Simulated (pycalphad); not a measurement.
All values are pycalphad results on the COST 507 light-alloy database (1999) (1 atm), not direct measurements. These are 1990s assessments: newer ones move some temperatures and phases. Amounts are mole fractions of atoms. Kinetics are ignored, which matters at the lower temperatures.

**Question.** Give the equilibrium state of Mg-2Mn (at.%) at 500 K.

**Answer.** HCP_A3, fraction 0.980, with 0.02 Mn at.%; CBCC_A12, fraction 0.020, with >99.99 Mn at.%.

**Question.** Give the equilibrium state of Mg-2Mn (at.%) at 1075 K.

**Answer.** 
```
T = 1075.00 K, P = 101325 Pa, N = 1 mol of atoms
G = -53055 J/mol, H = 31992 J/mol, S = 79.11 J/(mol K)  (SER reference)
chemical potentials (J/mol): Mg -53057, Mn -52962
phase             fraction      x(Mg)      x(Mn)
LIQUID              0.9980     0.9820     0.0180
CUB_A13             0.0020   0.000274     0.9997
```

HCP_A3 is hcp; CBCC_A12 is α-Mn; CUB_A13 is β-Mn.
